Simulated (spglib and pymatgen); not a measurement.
**RbReN₂: one structure**

Space group Pbcm (No. 57); a = 7.9435 Å, b = 6.2204 Å, c = 12.2986 Å, α = 90.00°, β = 90.00°, γ = 90.00°

```
atom  site  symmetry       x       y       z
----  ----  --------  ------  ------  ------
Rb      4c       2..  0.1330  0.7500  0.0000
Rb      4d       ..m  0.6097  0.4042  0.2500
Re      4c       2..  0.3696  0.2500  0.0000
Re      4d       ..m  0.1152  0.3498  0.2500
N       4d       ..m  0.0595  0.6449  0.2500
N       8e         1  0.2358  0.2884  0.1240
N       4b        -1  0.5000  0.5000  0.5000
```

Primitive lattice vectors (Å):
```
 7.9435   0.0000   0.0000
 0.0000   6.2204   0.0000
 0.0000   0.0000  12.2986
```

Problem. Compute the reciprocal basis b1, b2, b3 (a_i·b_j = 2π δ_ij).

Solution. rows in 1/Å:
```
0.7910  0.0000  0.0000
0.0000  1.0101  0.0000
0.0000  0.0000  0.5109
```

Zone volume 0.4082 Å⁻³.

Problem. Reduce the Γ-centred 4×6×3 Monkhorst–Pack mesh by symmetry and time reversal: how many points are left?

Solution. 24 of 72.

Coordinates from mp-1080850 of the Materials Project (computed, not measured). (spglib and pymatgen; tolerance 0.01 Å.)
